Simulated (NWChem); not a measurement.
|  | SMILES | formula | geometry optimised at |
|---|---|---|---|
| A | C=C=CBr | C3H3Br | PBE-D3(BJ)/def2-SVP |
| B | C1OC=C1F | C3H3FO | B3LYP/6-31G* (spherical d) |
| C | [CH3][Be][GeH3] | CH6BeGe | PBE0/def2-SVP |
| D | [O]1C=[N][Ge@H]1[NH2] | CH4GeN2O | PBE0/def2-SVP |

Q: Rank by dipole moment, lowest first, as NWChem gives it at M06/6-31G*. Flexible species stand in one conformer each, which need not be the lowest.

A: B (0.50 D), C (1.39 D), A (1.70 D), D (3.02 D)
